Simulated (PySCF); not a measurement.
Gas-phase reaction: 2 SiH2F2 ⇌ SiHF + SiH3F + F2

Computed with PySCF (xtb for GFN2) and rigid-rotor harmonic-oscillator thermochemistry at 1 bar. † marks an energy on the PBE0/def2-TZVP geometry and frequencies; other levels use their own. MP2 and CCSD(T) freeze the core. 6-31G* has spherical d functions here. All species are closed-shell singlets. B3LYP is the form with VWN-RPA correlation. SiHF: computed as isolated molecules; such fragments, hydroxides, amides, oligomers or adducts are transient or little studied in the gas. MP2 isn't extrapolated to the basis-set limit; its ΔH°(298 K) is 1020.1 kJ in def2-SVP and 1077.6 kJ in def2-TZVPP. CCSD(T) isn't extrapolated to the basis-set limit; its ΔH°(298 K) is 963.1 kJ in def2-SVP and 1023.1 kJ in def2-TZVPP. The harmonic model lacks anharmonicity and excited electronic states, which grow with temperature; levels with a mode under 35 cm⁻¹ are left out.

```
level               ΔE electronic, kJ  ΔH°(298 K), kJ  ΔS°(298 K), J/K  ΔG°(2500 K), kJ
------------------  -----------------  --------------  ---------------  ---------------
B3LYP/6-31G*                      985             970              155              593
CCSD(T)/def2-SVP†                 977             963              155              590
GFN2-xTB                          912             898              148              546
HF/6-31G*                        1067            1051              156              673
HF/def2-TZVP†                    1100            1086              155              713
M06-2X/def2-TZVP†                1067            1053              155              680
MP2/def2-SVP†                    1034            1020              155              647
PBE0/def2-SVP†                    987             973              155              600
r2SCAN/def2-TZVP†                1051            1037              155              664
LDA/def2-TZVP†                   1041            1026              155              654
ωB97M-V/def2-TZVP†               1030            1016              155              643
```
ΔH° is lowest at GFN2-xTB and highest at HF/def2-TZVP†. No reference value is set beside these.
